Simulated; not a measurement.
**Worked energetics: wurtzite AlN(10-10)**

wurtzite AlN(10-10), 3 double layers, surface cell 9.3 x 10.0 Å, 1x1x1 k points. The numbers are results of PBE-D3(BJ) (plane waves to 420 eV, PAW), not measurements. The slab states are spin-polarised. No spin-orbit coupling. Saddle heights at 0 K without zero-point terms (NEB or saddle search) between ends relaxed from single starting guesses; cell and mesh not converged. The saddle order is not shown.

Consider this step: In adatom hops by one surface period along a (3.1 Å).

Total energies of the cell in eV (only differences have meaning):

| state | energy (eV) |
|---|---|
| start | -38859.151 |
| top of the barrier | -38859.003 |
| end | -38859.151 |

Question: Work out the barrier, the reaction energy, the back barrier, the rate at 673 K and the temperature at which it reaches one per second, for an assumed prefactor of 1e13 per second.

Answer: Barrier = -38859.003 - (-38859.151) = 0.15 eV. Reaction energy = -38859.151 - (-38859.151) = 0.00 eV. Back barrier = -38859.003 - (-38859.151) = 0.15 eV.
With an assumed prefactor of 1e13 per second, the rate at 673 K (kT = 0.0580 eV) is 1e13 x exp(-0.15 / 0.0580) = about 10^11.9 per second, and it reaches one per second at T = 0.15 / (8.617e-5 x ln 1e13) = about 60 K.

The cell's magnetic moment is 1.0 μB at the start and 1.0 μB at the end. The end is a site of the same kind as the start; an exactly equivalent site would give a reaction energy of zero.
